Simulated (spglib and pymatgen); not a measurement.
**Sr(PrSe2)2 in I-42d**

Space group I-42d (No. 122); a = b = 9.099 Å, c = 9.091 Å, α = β = γ = 90.00°

```csv
atom,site,symmetry,x,y,z
Sr,4b,-4..,0.0000,0.0000,0.5000
Pr,8d,.2.,0.2500,0.3728,0.3750
Se,16e,1,0.1741,0.0753,0.1925
```

Question: Generate every atomic position in the conventional cell.

Answer: 28 atoms, in fractional coordinates:

| atom | x | y | z |
|---|---|---|---|
| Sr | 0.0000 | 0.0000 | 0.5000 |
| Sr | 0.0000 | 0.5000 | 0.7500 |
| Sr | 0.5000 | 0.0000 | 0.2500 |
| Sr | 0.5000 | 0.5000 | 0.0000 |
| Pr | 0.1272 | 0.7500 | 0.1250 |
| Pr | 0.2500 | 0.1272 | 0.8750 |
| Pr | 0.2500 | 0.3728 | 0.3750 |
| Pr | 0.3728 | 0.7500 | 0.6250 |
| Pr | 0.6272 | 0.2500 | 0.6250 |
| Pr | 0.7500 | 0.6272 | 0.3750 |
| Pr | 0.7500 | 0.8728 | 0.8750 |
| Pr | 0.8728 | 0.2500 | 0.1250 |
| Se | 0.0753 | 0.6741 | 0.4425 |
| Se | 0.0753 | 0.8259 | 0.8075 |
| Se | 0.1741 | 0.0753 | 0.1925 |
| Se | 0.1741 | 0.4247 | 0.0575 |
| Se | 0.3259 | 0.0753 | 0.5575 |
| Se | 0.3259 | 0.4247 | 0.6925 |
| Se | 0.4247 | 0.6741 | 0.3075 |
| Se | 0.4247 | 0.8259 | 0.9425 |
| Se | 0.5753 | 0.1741 | 0.9425 |
| Se | 0.5753 | 0.3259 | 0.3075 |
| Se | 0.6741 | 0.5753 | 0.6925 |
| Se | 0.6741 | 0.9247 | 0.5575 |
| Se | 0.8259 | 0.5753 | 0.0575 |
| Se | 0.8259 | 0.9247 | 0.1925 |
| Se | 0.9247 | 0.1741 | 0.8075 |
| Se | 0.9247 | 0.3259 | 0.4425 |

Structure: Materials Project mp-37859, relaxed with DFT. Worked out with spglib and pymatgen to 0.01 Å.
